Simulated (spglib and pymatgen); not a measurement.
In2Hg5Te8 structure problem

```cif
data_Hg10In4Te16
_chemical_formula_sum 'In4 Hg10 Te16'
_space_group_name_H-M_alt 'I-4m2'
_space_group_IT_number 119
_space_group_name_Hall 'I -4 -2'
_cell_length_a 9.16088
_cell_length_b 9.16088
_cell_length_c 12.77709
_cell_angle_alpha 90.000
_cell_angle_beta 90.000
_cell_angle_gamma 90.000
loop_
_atom_site_label
_atom_site_type_symbol
_atom_site_symmetry_multiplicity
_atom_site_Wyckoff_symbol
_atom_site_fract_x
_atom_site_fract_y
_atom_site_fract_z
_atom_site_occupancy
In1 In 4 e 0.00000 0.00000 0.24617 1
Hg1 Hg 2 d 0.50000 0.00000 0.25000 1
Hg2 Hg 8 g 0.22702 0.22702 0.00000 1
Te1 Te 8 i 0.00000 0.27064 0.14188 1
Te2 Te 8 i 0.24848 0.00000 0.38037 1
```

Question: Compute the powder pattern for Co Kα radiation (λ = 1.79026 Å).

Answer: Simulated powder pattern, Co Kα, λ = 1.79026 Å (kinematic, ideal powder, no thermal factors, no anomalous dispersion; the 30 strongest lines at most, above 1 %, up to 2θ = 90°):

| 2θ (°) | d (Å) | I/Imax (%) | hkl |
|---|---|---|---|
| 13.81 | 7.445 | 5.4 | (101) |
| 16.11 | 6.389 | 2.9 | (002) |
| 22.54 | 4.580 | 3.5 | (200) |
| 26.53 | 3.901 | 4.2 | (211) |
| 27.83 | 3.723 | 100 | (202) |
| 35.08 | 2.970 | 3.5 | (301) |
| 35.30 | 2.953 | 4.2 | (213) |
| 36.10 | 2.889 | 2.9 | (222) |
| 39.95 | 2.620 | 2.2 | (204) |
| 42.10 | 2.492 | 7.6 | (321) |
| 42.29 | 2.482 | 3.7 | (303) |
| 42.65 | 2.461 | 2.7 | (105) |
| 46.01 | 2.290 | 24 | (400) |
| 46.36 | 2.274 | 48 | (224) |
| 48.44 | 2.182 | 2.6 | (323) |
| 54.63 | 1.951 | 28 | (422) |
| 55.23 | 1.931 | 14 | (206) |
| 59.15 | 1.814 | 2.5 | (431)+(501) |
| 64.12 | 1.686 | 3.0 | (521) |
| 64.26 | 1.683 | 3.2 | (503)+(433) |
| 67.11 | 1.619 | 6.9 | (440) |
| 68.18 | 1.597 | 3.7 | (008) |
| 69.03 | 1.580 | 1.7 | (523) |
| 73.91 | 1.489 | 2.5 | (505)+(435) |
| 74.14 | 1.485 | 5.0 | (602) |
| 74.65 | 1.476 | 11 | (426) |
| 78.41 | 1.416 | 2.0 | (525) |
| 85.46 | 1.319 | 13 | (624) |
| 86.20 | 1.310 | 7.1 | (408) |
| 87.61 | 1.293 | 1.5 | (437)+(507) |

Structure: Materials Project mp-1212052, relaxed with DFT. Worked out with spglib and pymatgen to 0.01 Å.
